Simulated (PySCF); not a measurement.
Gas-phase reaction: 4 (CH₃)₂SiH₂ ⇌ 4 CH₃SiH₃ + C₄H₈ (cyclic)

Computed with PySCF (xtb for GFN2) and rigid-rotor harmonic-oscillator thermochemistry at 1 bar. † marks an energy on the PBE0/def2-TZVP geometry and frequencies; other levels use their own. MP2 freezes the core. All species are closed-shell singlets. MP2 isn't extrapolated to the basis-set limit; its ΔH°(298 K) is 228.8 kJ in def2-SVP and 269.2 kJ in def2-TZVPP. The harmonic model lacks anharmonicity and excited electronic states, which grow with temperature; levels with a mode under 35 cm⁻¹ are left out. Internal rotation in (CH₃)₂SiH₂, CH₃SiH₃ is treated as a harmonic vibration of one conformer, which makes the entropy rough.

ΔH° and ΔS° at 298 K: BLYP/def2-TZVP† 246 kJ, 96 J/K; GFN2-xTB -23 kJ, 90 J/K; MP2/def2-TZVPP† 269 kJ, 96 J/K; PBE/def2-TZVP† 257 kJ, 96 J/K.

Task: With the heat capacities included, give log10 K (1 bar) at 1000, 1200, 1400, 1600, 1800 K from BLYP/def2-TZVP†, GFN2-xTB, MP2/def2-TZVPP†, PBE/def2-TZVP†.

Result: 
```json
[
 {"T (K)": "1000", "BLYP/def2-TZVP†": "-8.6", "GFN2-xTB": "5.4", "MP2/def2-TZVPP†": "-9.7", "PBE/def2-TZVP†": "-9.1"},
 {"T (K)": "1200", "BLYP/def2-TZVP†": "-6.5", "GFN2-xTB": "5.1", "MP2/def2-TZVPP†": "-7.5", "PBE/def2-TZVP†": "-7.0"},
 {"T (K)": "1400", "BLYP/def2-TZVP†": "-5.1", "GFN2-xTB": "4.8", "MP2/def2-TZVPP†": "-6.0", "PBE/def2-TZVP†": "-5.5"},
 {"T (K)": "1600", "BLYP/def2-TZVP†": "-4.1", "GFN2-xTB": "4.6", "MP2/def2-TZVPP†": "-4.8", "PBE/def2-TZVP†": "-4.4"},
 {"T (K)": "1800", "BLYP/def2-TZVP†": "-3.3", "GFN2-xTB": "4.5", "MP2/def2-TZVPP†": "-3.9", "PBE/def2-TZVP†": "-3.6"}
]
```
